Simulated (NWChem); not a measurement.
```csv
,SMILES,formula,geometry optimised at
A,C(Br)(Br)=C,C2H2Br2,PBE0/def2-SVP
B,BrC=C,C2H3Br,PBE0/def2-SVP
C,C=C(Cl)Br,C2H2BrCl,PBE0/def2-SVP
D,[F][La]([Cl])[Cl],LaCl2F,PBE0/def2-SVP
```

**Question.** Rank by lowest singlet excitation energy, lowest first, as NWChem gives it at B3LYP/def2-SVPD, TDA; def2 core potentials past Kr.

**Answer.** D (4.60 eV), A (4.95 eV), C (5.28 eV), B (5.81 eV)
